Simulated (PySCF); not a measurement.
Gas-phase reaction: 2 SiHF3 + 3 HCl → SiHCl + SiCl2F2 + 4 HF

Energies from PySCF, thermal terms from the rigid-rotor harmonic-oscillator model, ideal gas at 1 bar. † marks an energy on the PBE0/def2-TZVP geometry and frequencies; other levels use their own. All species are closed-shell singlets. SiHCl: computed as isolated molecules; such fragments, hydroxides, amides, oligomers or adducts are transient or little studied in the gas.

ωB97X-V/def2-TZVP† gives ΔH°(298 K) = 539 kJ.

Q: What do PBE0/def2-TZVP, HF/def2-TZVP†, PBE0/def2-SVP† give?

A: PBE0/def2-TZVP: 506 kJ; HF/def2-TZVP†: 576 kJ; PBE0/def2-SVP†: 490 kJ. For scale, ΔH°(298 K) is 539 kJ at this level, 518 kJ at ωB97M-V/def2-TZVP†, and runs from 490 to 690 kJ over the 20 levels computed.
